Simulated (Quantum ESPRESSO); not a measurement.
A user runs Quantum ESPRESSO on Mg₆NbCo (Amm2, 8 atoms in the cell) and asks whether the run is sound. The aim is a self-consistent single point with DFT, PBEsol, plane waves, SSSP 1.1.2 efficiency (PBE) pseudopotentials.

Cell that was meant: a = 4.8189 Å, b = 6.2048 Å, c = 6.2048 Å, α = 55.71°, β = 90.00°, γ = 90.00°.

Part of the input:

```fortran
   ibrav = 0
   nat = 8
   ntyp = 3
   ecutwfc = 25
   ecutrho = 200
   occupations = 'smearing'
   smearing = 'cold'
   degauss = 0.0147
```

Log, with long lists cut:

```
     file Mg.pbe-n-kjpaw_psl.0.3.0.UPF: wavefunction(s)  3S renormalized
   [... lines left out ...]
        k(    1) = (   0.0000000   0.0000000   0.0000000), wk =   0.0080000
        k(    2) = (   0.0000000  -0.1662259   0.0878416), wk =   0.0320000
        k(    3) = (   0.0000000  -0.3324519   0.1756832), wk =   0.0320000
   [... 24 lines left out ...]

     Dense  grid:    49399 G-vectors     FFT dimensions: (  45,  54,  54)

     Smooth grid:    17489 G-vectors     FFT dimensions: (  30,  40,  40)

     Initial potential from superposition of free atoms

     starting charge      40.9923, renormalised to      42.0000
     Self-consistent Calculation

     iteration #  1     ecut=    25.00 Ry     beta= 0.20

     total energy              =    -822.81134974 Ry
     estimated scf accuracy    <       6.87000783 Ry

     total magnetization       =     2.51 Bohr mag/cell
     absolute magnetization    =     3.51 Bohr mag/cell

     iteration #  2     ecut=    25.00 Ry     beta= 0.20

     total energy              =    -824.04885518 Ry
     estimated scf accuracy    <       8.69538823 Ry

     total magnetization       =     0.14 Bohr mag/cell
     absolute magnetization    =     0.31 Bohr mag/cell

   [... lines left out ...]

     iteration # 37     ecut=    25.00 Ry     beta= 0.20

     Magnetic moment per site  (integrated on atomic sphere of radius R)
     atom   1 (R=0.244)  charge=  0.8275  magn= -0.0029
     atom   2 (R=0.244)  charge=  0.8275  magn= -0.0029
     atom   3 (R=0.244)  charge=  0.8622  magn= -0.0134
     atom   4 (R=0.244)  charge=  0.8622  magn= -0.0134
     atom   5 (R=0.244)  charge=  0.7887  magn= -0.0186
     atom   6 (R=0.244)  charge=  0.9041  magn=  0.0093
     atom   7 (R=0.249)  charge= 10.7369  magn= -0.2390
     atom   8 (R=0.246)  charge= 16.1212  magn=  1.1234
     End of self-consistent calculation

     the Fermi energy is     6.4602 ev

!    total energy              =    -824.25287335 Ry
     estimated scf accuracy    <          6.4E-11 Ry
     smearing contrib. (-TS)   =       0.00184152 Ry
     internal energy E=F+TS    =    -824.25471487 Ry

     total magnetization       =     0.67 Bohr mag/cell
     absolute magnetization    =     1.75 Bohr mag/cell

     convergence has been achieved in  37 iterations

     Forces acting on atoms (cartesian axes, Ry/au):

     atom    1 type  1   force =     0.00000000    0.00036043    0.00054570
     atom    2 type  1   force =     0.00000000   -0.00036043    0.00054570
     atom    3 type  1   force =     0.00000000    0.00033895    0.00108233
   [... lines left out ...]

     Total force =     0.002975     Total SCF correction =     0.000001

          total   stress  (Ry/bohr**3)                   (kbar)     P=     -326.47
  -0.00224195   0.00000000   0.00000000         -329.80        0.00        0.00
   0.00000000  -0.00219952   0.00000000            0.00     -323.56        0.00
   0.00000000   0.00000000  -0.00221633            0.00        0.00     -326.03

   JOB DONE.
```

Task: Is this run sound? If not, what is wrong?

Result: The run is not sound. The fault is an energy in the wrong unit. A bare number is read in the key's own unit, and eV, Ry (13.6 eV) and Ha (27.2 eV) lie far apart, so the setting ends up far from the one that was meant. To fix it, convert the value to the unit that the key expects. The run converged in 37 iterations without an error; against the sound input the free energy rises by 616 meV/atom, the pressure goes from -1.83 to -32.65 GPa, the largest force goes from 0.061 to 0.049 eV/Å and the size of the net moment hardly changes (0.09 to 0.08 μB/atom). The full log also holds: “c_bands:  1 eigenvalues not converged”.

The sound input it was made from differs as follows (other fixes are possible):
```diff
-   ecutwfc = 25
-   ecutrho = 200
+   ecutwfc = 50
+   ecutrho = 400
```

With that input, the run converged in 30 iterations: free energy E − TS -11219.4629 eV; Fermi level (on the code's own zero) 6.46 eV; pressure -1.83 GPa; largest force (vector length) 0.061 eV/Å; size of the cell's spin moment 0.74 μB (DFT, PBEsol, plane waves, SSSP 1.1.2 efficiency (PBE) pseudopotentials).

On the sound input: the starting cell comes from a database of computed structures (which also holds hypothetical and non-ambient phases and stackings), without a prior relaxation at this level. With one magnetic atom in the cell only a parallel order is possible.
